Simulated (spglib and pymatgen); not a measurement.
**ZrCoGe: one structure**

ZrCoGe: orthorhombic, a = 6.5283 Å, b = 4.0321 Å, c = 7.0987 Å, α = 90.00°, β = 90.00°, γ = 90.00°.

**Question.** Give the spacings of the planes (-1 -1 2) and (-2 3 3) and the angle between them.

**Answer.** d(-1 -1 2) = 2.467 Å, d(-2 3 3) = 1.100 Å, angle between normals 92.9°; both lie in the zone [-9 -1 -5].

**Question.** Give the spacings of the planes (2 -2 3) and (113) and the angle between them.

**Answer.** d(2 -2 3) = 1.389 Å, d(113) = 1.948 Å, angle between normals 73.9°; both lie in the zone [-9 -3 4].

**Question.** Compute d for (323) and (3 3 -1) and their interplanar angle.

**Answer.** d(323) = 1.254 Å, d(3 3 -1) = 1.129 Å, angle between normals 42.5°; both lie in the zone [-11 12 3].

Structure: Materials Project mp-1103148, relaxed with DFT. By spglib and pymatgen, symprec 0.01 Å.
